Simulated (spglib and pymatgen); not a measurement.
## CsV3O8 in P2₁/m

Space group P2₁/m (No. 11); a = 5.0286 Å, b = 8.5390 Å, c = 8.2924 Å, α = γ = 90.00°, β = 96.76°

```
atom  site  symmetry       x       y       z
----  ----  --------  ------  ------  ------
Cs      2e         m  0.0703  0.2500  0.9439
V       4f         1  0.5642  0.0564  0.3282
V       2e         m  0.0795  0.2500  0.4349
O       4f         1  0.8905  0.1024  0.2893
O       4f         1  0.4373  0.5565  0.1829
O       2e         m  0.1118  0.7500  0.4229
O       2e         m  0.4243  0.2500  0.2637
O       4f         1  0.3218  0.0891  0.4974
```

Q: Expand the sites to the full conventional cell.

A: 24 atoms, in fractional coordinates:

```
atom       x       y       z
----  ------  ------  ------
Cs    0.0703  0.2500  0.9439
Cs    0.9297  0.7500  0.0561
V     0.4358  0.5564  0.6718
V     0.4358  0.9436  0.6718
V     0.5642  0.0564  0.3282
V     0.5642  0.4436  0.3282
V     0.0795  0.2500  0.4349
V     0.9205  0.7500  0.5651
O     0.1095  0.6024  0.7107
O     0.1095  0.8976  0.7107
O     0.8905  0.1024  0.2893
O     0.8905  0.3976  0.2893
O     0.4373  0.5565  0.1829
O     0.4373  0.9435  0.1829
O     0.5627  0.0565  0.8171
O     0.5627  0.4435  0.8171
O     0.1118  0.7500  0.4229
O     0.8882  0.2500  0.5771
O     0.4243  0.2500  0.2637
O     0.5757  0.7500  0.7363
O     0.3218  0.0891  0.4974
O     0.3218  0.4109  0.4974
O     0.6782  0.5891  0.5026
O     0.6782  0.9109  0.5026
```

Structure: Materials Project mp-651814, relaxed with DFT. (spglib and pymatgen; tolerance 0.01 Å.)
